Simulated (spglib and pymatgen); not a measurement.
Simulated powder pattern, Fe Kα, λ = 1.93735 Å (kinematic, ideal powder, no thermal factors, no anomalous dispersion; the 14 strongest lines at most, above 1 %, up to 2θ = 90°):

```
2θ (°)  I/Imax (%)
------  ----------
20.31           24
26.46           24
27.69           51
31.11           19
33.91           22
35.24           27
38.67          100
38.96           53
40.15           34
53.29           17
57.18           19
60.46           31
62.19           29
64.07           30
```

### Question
Pick the candidate that matches the pattern.
(A) KNaP6(PbO3)8, P3 (No. 143), a = b = 9.7762 Å, c = 7.2237 Å, α = β = 90.00°, γ = 120.00°
(B) KNaHf4(PO4)6, R-3, hexagonal axes (No. 148), a = b = 8.8527 Å, c = 23.2126 Å, α = β = 90.00°, γ = 120.00°
(C) KNaAs6(PbO3)8, P3 (No. 143), a = b = 10.2961 Å, c = 7.5043 Å, α = β = 90.00°, γ = 120.00°

### Answer
A, KNaP6(PbO3)8, P3 (No. 143), a = b = 9.7762 Å, c = 7.2237 Å, α = β = 90.00°, γ = 120.00°

Other candidates: KNaHf4(PO4)6, DFT-relaxed, Materials Project mp-1223505; KNaAs6(PbO3)8, DFT-relaxed, Materials Project mp-1223483.

Coordinates from mp-1223429 of the Materials Project (computed, not measured). Analysis: spglib and pymatgen, 0.01 Å.
